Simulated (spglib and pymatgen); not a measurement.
Space group Fddd, origin choice 1 (No. 70); a = 4.705 Å, b = 7.980 Å, c = 8.783 Å, α = β = γ = 90.00°

```tsv
atom	site	symmetry	x	y	z
Al	16f	.2.	0.0000	0.1709	0.0000
Ru	8b	222	0.5000	0.5000	0.5000
```

List the spots of the zero-order Laue zone for the beam along [111].

one of each Friedel pair, out to 0.92 1/Å (kinematic intensities, thin crystal, no double diffraction; above 0.5 % of the strongest):

| hkl | g (1/Å) | d (Å) | I (%) |
|---|---|---|---|
| 0 2 -2 | 0.339 | 2.953 | 13 |
| 2 0 -2 | 0.482 | 2.074 | 100 |
| 2 -2 0 | 0.493 | 2.026 | 9.8 |
| 2 2 -4 | 0.672 | 1.489 | 6.2 |
| 0 4 -4 | 0.677 | 1.477 | 8.3 |
| 2 -4 2 | 0.696 | 1.438 | 7.8 |
| 4 -2 -2 | 0.915 | 1.093 | 3.1 |

The structure is the DFT-relaxed one (GGA, GGA+U or r2SCAN) of Materials Project entry mp-10910. Worked out with spglib and pymatgen to 0.01 Å.
